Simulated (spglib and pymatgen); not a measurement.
Simulated powder pattern, Cu Kα1, λ = 1.54056 Å (kinematic, ideal powder, no thermal factors, no anomalous dispersion; the 14 strongest lines at most, above 1 %, up to 2θ = 90°):

```tsv
2θ (°)	I/Imax (%)
11.22	39
29.02	20
31.20	13
34.10	9.6
36.45	67
39.42	16
43.51	100
45.88	31
56.41	13
58.02	16
65.08	10
75.23	14
79.87	15
81.56	10
```

Which structure gives this pattern?
A) Sr(CdAs)2, P-3m1 (No. 164), a = b = 4.4830 Å, c = 7.4563 Å, α = β = 90.00°, γ = 120.00°
B) Sr(ZnAs)2, P-3m1 (No. 164), a = b = 4.2159 Å, c = 7.2710 Å, α = β = 90.00°, γ = 120.00°
C) Sr(CuGe)2, I4/mmm (No. 139), a = b = 4.2425 Å, c = 10.2334 Å, α = β = γ = 90.00°
D) Sr(Cu2As)2, R-3m, hexagonal axes (No. 166), a = b = 4.1568 Å, c = 23.6405 Å, α = β = 90.00°, γ = 120.00°

D, Sr(Cu2As)2, R-3m, hexagonal axes (No. 166), a = b = 4.1568 Å, c = 23.6405 Å, α = β = 90.00°, γ = 120.00°

Other candidates: Sr(ZnAs)2, DFT-relaxed, Materials Project mp-7770; Sr(CuGe)2, DFT-relaxed, Materials Project mp-3241; Sr(CdAs)2, DFT-relaxed, Materials Project mp-7771.

Structure: Materials Project mp-10441, relaxed with DFT. Worked out with spglib and pymatgen to 0.01 Å.
